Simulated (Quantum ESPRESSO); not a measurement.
# A self-consistent single point of a (001) slab of Mg (cut from a parent of space group no. 194; 4 atoms in the cell) with Quantum ESPRESSO

Computed with PBE, SSSP 1.1.2 efficiency (PBE) pseudopotentials (plane waves; Quantum ESPRESSO 7.5).

This input was run:

```fortran
&control
   calculation = 'scf',
   prefix = 'pwscf',
   outdir = './work',
   pseudo_dir = './',
   tprnfor = .true.,
   tefield = .true.,
   dipfield = .true.,
/
&system
   ibrav = 0,
   nat = 4,
   ntyp = 1,
   ecutwfc = 35,
   ecutrho = 280,
   occupations = 'smearing',
   smearing = 'gaussian',
   degauss = 0.0099958,
   edir = 3,
   emaxpos = 0.970,
   eopreg = 0.05,
   eamp = 0.0,
/
&electrons
   conv_thr = 1.0d-9,
   mixing_beta = 0.2,
/
ATOMIC_SPECIES
Mg    24.3050  Mg.pbe-n-kjpaw_psl.0.3.0.UPF
ATOMIC_POSITIONS crystal
Mg    0.333333333    0.666666667    0.304386000
Mg    0.666666667    0.333333333    0.434795000
Mg    0.333333333    0.666666667    0.565205000
Mg    0.666666667    0.333333333    0.695614000
K_POINTS automatic
12 12 1  0 0 0
CELL_PARAMETERS angstrom
   3.203423175     0.000000000     0.000000000
  -1.601711587     2.774245849     0.000000000
   0.000000000     0.000000000    19.711800000
```

Output, abridged:

```
     Presently no symmetry can be used with electric field

     file Mg.pbe-n-kjpaw_psl.0.3.0.UPF: wavefunction(s)  3S renormalized
     G-vector sticks info
     --------------------
     sticks:   dense  smooth     PW     G-vecs:    dense   smooth      PW
     Sum         703     361    121                93361    33177    6755

     bravais-lattice index     =            0
     lattice parameter (alat)  =       6.0536  a.u.
     unit-cell volume          =    1182.1760 (a.u.)^3
     number of atoms/cell      =            4
     number of atomic types    =            1
     number of electrons       =         8.00
     number of Kohn-Sham states=            8
     kinetic-energy cutoff     =      35.0000  Ry
     charge density cutoff     =     280.0000  Ry
     scf convergence threshold =      1.0E-09
     mixing beta               =       0.2000
     number of iterations used =            8  plain     mixing
     Exchange-correlation= SLA  PW   PBX  PBC
                           (   1   4   3   4   0   0   0)

     crystal axes: (cart. coord. in units of alat)
               a(1) = (   1.000000   0.000000   0.000000 )
               a(2) = (  -0.500000   0.866025   0.000000 )
               a(3) = (   0.000000   0.000000   6.153355 )

     reciprocal axes: (cart. coord. in units 2 pi/alat)
               b(1) = (  1.000000  0.577350 -0.000000 )
               b(2) = (  0.000000  1.154701  0.000000 )
               b(3) = (  0.000000 -0.000000  0.162513 )

     ./Mg.pbe-n-kjpaw_psl.0.3.0.UPF
     Pseudo is Projector augmented-wave + core cor, Zval =  2.0
     Shape of augmentation charge: PSQ
     Using radial grid of 1129 points,  4 beta functions with:
     Q(r) pseudized with 0 coefficients

     atomic species   valence    mass     pseudopotential
     Mg                2.00    24.30500     Mg( 1.00)

     No symmetry found

   Cartesian axes

     site n.     atom                  positions (alat units)
         1        Mg     tau(   1) = (  -0.0000000   0.5773503   1.8729951  )
         2        Mg     tau(   2) = (   0.5000000   0.2886751   2.6754480  )
         3        Mg     tau(   3) = (  -0.0000000   0.5773503   3.4779070  )
         4        Mg     tau(   4) = (   0.5000000   0.2886751   4.2803599  )

     number of k points=    74  Gaussian smearing, width (Ry)=  0.0100
                       cart. coord. in units 2pi/alat
        k(    1) = (   0.0000000   0.0000000   0.0000000), wk =   0.0138889
        k(    2) = (   0.0000000   0.0962250   0.0000000), wk =   0.0277778
        k(    3) = (   0.0000000   0.1924501   0.0000000), wk =   0.0277778
   [... 71 lines left out ...]

     Dense  grid:    93361 G-vectors     FFT dimensions: (  36,  36, 200)

     Smooth grid:    33177 G-vectors     FFT dimensions: (  24,  24, 144)

     Initial potential from superposition of free atoms

     starting charge       7.9963, renormalised to       8.0000

     negative rho (up, down):  1.705E-06 0.000E+00

     Adding external electric field

     Computed dipole along edir(3) :
        Dipole               -0.0000 Ry au,         -0.0000 Debye
        Dipole field         -0.0000 Ry au,

        Potential amp.        0.0000 Ry
        Total length         35.3874 bohr

     Self-consistent Calculation

     iteration #  1     ecut=    35.00 Ry     beta= 0.20
     Davidson diagonalization with overlap
     ethr =  1.00E-02,  avg # of iterations =  3.6

     Adding external electric field

     Computed dipole along edir(3) :
        Dipole                0.0010 Ry au,          0.0025 Debye
        Dipole field          0.0000 Ry au,

        Potential amp.       -0.0007 Ry
        Total length         35.3874 bohr

     total energy              =    -134.39440486 Ry
     estimated scf accuracy    <       0.12063167 Ry

     iteration #  2     ecut=    35.00 Ry     beta= 0.20
     Davidson diagonalization with overlap
     ethr =  1.51E-03,  avg # of iterations =  1.8

     Adding external electric field

     Computed dipole along edir(3) :
        Dipole               -0.0034 Ry au,         -0.0087 Debye
        Dipole field         -0.0000 Ry au,

        Potential amp.        0.0026 Ry
        Total length         35.3874 bohr

     total energy              =    -134.40963494 Ry
     estimated scf accuracy    <       0.15876479 Ry

     iteration #  3     ecut=    35.00 Ry     beta= 0.20
     Davidson diagonalization with overlap
     ethr =  1.51E-03,  avg # of iterations =  1.0

     Adding external electric field

     Computed dipole along edir(3) :
        Dipole                0.0677 Ry au,          0.1720 Debye
        Dipole field          0.0007 Ry au,

        Potential amp.       -0.0509 Ry
        Total length         35.3874 bohr

     total energy              =    -134.42019549 Ry
     estimated scf accuracy    <       0.01112163 Ry

   [... 8 blocks of this kind left out ...]

     iteration # 12     ecut=    35.00 Ry     beta= 0.20
     Davidson diagonalization with overlap
     ethr =  4.77E-09,  avg # of iterations =  5.0

     Adding external electric field

     Computed dipole along edir(3) :
        Dipole                0.0001 Ry au,          0.0002 Debye
        Dipole field          0.0000 Ry au,

        Potential amp.       -0.0000 Ry
        Total length         35.3874 bohr

     total energy              =    -134.42196075 Ry
     estimated scf accuracy    <       0.00000014 Ry

     iteration # 13     ecut=    35.00 Ry     beta= 0.20
     Davidson diagonalization with overlap
     ethr =  1.70E-09,  avg # of iterations =  3.1

     Adding external electric field

     Computed dipole along edir(3) :
        Dipole                0.0001 Ry au,          0.0002 Debye
        Dipole field          0.0000 Ry au,

        Potential amp.       -0.0001 Ry
        Total length         35.3874 bohr

     End of self-consistent calculation

          k = 0.0000 0.0000 0.0000 (  4127 PWs)   bands (ev):

    -6.4907  -5.6957  -4.3646  -2.5557  -0.8082   1.4451   2.9182   4.3524

          k = 0.0000 0.0962 0.0000 (  4142 PWs)   bands (ev):

    -6.3544  -5.5603  -4.2305  -2.4224  -0.6814   1.5727   3.0492   4.4817

   [... 72 blocks of this kind left out ...]

     the Fermi energy is     0.1351 ev

!    total energy              =    -134.42196077 Ry
     estimated scf accuracy    <          8.8E-10 Ry
     smearing contrib. (-TS)   =      -0.00186950 Ry
     internal energy E=F+TS    =    -134.42009127 Ry

     The total energy is F=E-TS. E is the sum of the following terms:
     one-electron contribution =     -30.82441536 Ry
     hartree contribution      =      17.24411792 Ry
     xc contribution           =      -6.27860044 Ry
     ewald contribution        =      10.62132876 Ry
     electric field correction =       0.00000000 Ry
     one-center paw contrib.   =    -125.18252215 Ry

     convergence has been achieved in  13 iterations

     Forces acting on atoms (cartesian axes, Ry/au):

     atom    1 type  1   force =    -0.00000006    0.00000006   -0.00409886
     atom    2 type  1   force =     0.00000002    0.00000010    0.00153100
     atom    3 type  1   force =    -0.00000009   -0.00000008   -0.00152973
     atom    4 type  1   force =     0.00000013   -0.00000007    0.00409758

     Total force =     0.006187     Total SCF correction =     0.000010

   JOB DONE.
```

The run converged in 13 iterations.

The starting cell comes from a database of computed structures (which also holds hypothetical and non-ambient phases and stackings), without a prior relaxation at this level. The slab is cut from that crystal, and its faces are unrelaxed. Its lattice was rescaled in the plane by a random factor within 2.5 % of one.

Cost on one core of a shared machine: roughly 40 s.
